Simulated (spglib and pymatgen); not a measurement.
SrIn2Pd: a form to analyse

```cif
data_In8Pd4Sr4
_chemical_formula_sum 'Sr4 In8 Pd4'
_space_group_name_H-M_alt 'Cmcm'
_space_group_IT_number 63
_space_group_name_Hall '-C 2c 2'
_cell_length_a 4.55285
_cell_length_b 10.91849
_cell_length_c 7.97876
_cell_angle_alpha 90.000
_cell_angle_beta 90.000
_cell_angle_gamma 90.000
loop_
_space_group_symop_operation_xyz
  'x, y, z'
  '-x, -y, -z'
  '-x, -y, z+1/2'
  'x, y, -z+1/2'
  'x, -y, -z'
  '-x, y, z'
  '-x, y, -z+1/2'
  'x, -y, z+1/2'
  'x+1/2, y+1/2, z'
  '-x+1/2, -y+1/2, -z'
  '-x+1/2, -y+1/2, z+1/2'
  'x+1/2, y+1/2, -z+1/2'
  'x+1/2, -y+1/2, -z'
  '-x+1/2, y+1/2, z'
  '-x+1/2, y+1/2, -z+1/2'
  'x+1/2, -y+1/2, z+1/2'
loop_
_atom_site_label
_atom_site_type_symbol
_atom_site_symmetry_multiplicity
_atom_site_Wyckoff_symbol
_atom_site_fract_x
_atom_site_fract_y
_atom_site_fract_z
_atom_site_occupancy
Sr1 Sr 4 c 0.00000 0.05946 0.25000 1
In1 In 8 f 0.00000 0.34566 0.05445 1
Pd1 Pd 4 c 0.00000 0.21968 0.75000 1
```

Question: Compute the powder pattern for Mo Kα radiation (λ = 0.71073 Å).

Answer: Simulated powder pattern, Mo Kα, λ = 0.71073 Å (kinematic, ideal powder, no thermal factors, no anomalous dispersion; the 30 strongest lines at most, above 1 %, up to 2θ = 45°):

```csv
2θ (°),d (Å),I/Imax (%),hkl
7.46,5.459,40,(020)
9.05,4.506,10,(021)
14.11,2.893,100,(112)
14.36,2.843,48,(130)
15.25,2.678,70,(131)
15.82,2.583,42,(041)
17.09,2.391,30,(023)
17.66,2.315,51,(132)
17.96,2.276,59,(200)
18.15,2.253,30,(042)
18.20,2.247,70,(113)
20.52,1.995,13,(004)
21.09,1.942,13,(133)
24.02,1.708,26,(241)
24.79,1.656,17,(062)
24.90,1.649,21,(223)
25.64,1.601,22,(242)
25.95,1.582,21,(153)
27.40,1.500,11,(204)
27.87,1.476,26,(170)
29.27,1.407,13,(312)
29.59,1.392,15,(135)
29.85,1.380,10,(331)
29.90,1.378,14,(045)
30.78,1.339,18,(262)
31.51,1.309,13,(313)
34.03,1.214,9.4,(083)
35.10,1.179,17,(245)
38.14,1.088,9.4,(370)
38.74,1.071,12,(283)
```

Structure: Materials Project mp-21024, relaxed with DFT. (spglib and pymatgen; tolerance 0.01 Å.)
